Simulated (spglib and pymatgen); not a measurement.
**H4I3N in Pnma**

Space group Pnma (No. 62); a = 10.8184 Å, b = 6.6473 Å, c = 9.7374 Å, α = β = γ = 90.00°

```
atom  site  symmetry       x       y       z
----  ----  --------  ------  ------  ------
H       8d         1  0.1740  0.6233  0.4672
H       4c       .m.  0.2767  0.2500  0.1072
H       4c       .m.  0.4276  0.2500  0.0649
I       4c       .m.  0.1219  0.7500  0.0528
I       4c       .m.  0.0801  0.2500  0.7631
I       4c       .m.  0.1581  0.2500  0.3457
N       4c       .m.  0.3386  0.2500  0.0265
```

The cell is strained by +3 % along [110]; perpendicular directions and fractional coordinates are kept.

Problem. Give the symmetry of the changed crystal and its independent sites.

Solution. Monoclinic, point group 2/m (order 4, from 8), Pearson symbol mP32. Sites in one of the equivalent settings:

Space group P2₁/c (No. 14); a = 6.7025 Å, b = 9.7374 Å, c = 11.0550 Å, α = γ = 90.00°, β = 91.51°

| atom | site | symmetry | x | y | z |
|---|---|---|---|---|---|
| H | 4e | 1 | 0.6233 | 0.0328 | 0.3260 |
| H | 4e | 1 | 0.1233 | 0.5328 | 0.1740 |
| H | 4e | 1 | 0.2500 | 0.3928 | 0.2234 |
| H | 4e | 1 | 0.2500 | 0.4351 | 0.0724 |
| I | 4e | 1 | 0.2500 | 0.9472 | 0.1219 |
| I | 4e | 1 | 0.7500 | 0.2369 | 0.0801 |
| I | 4e | 1 | 0.2500 | 0.1543 | 0.3419 |
| N | 4e | 1 | 0.2500 | 0.4735 | 0.1614 |

Coordinates from mp-28281 of the Materials Project (computed, not measured). Worked out with spglib and pymatgen to 0.01 Å.
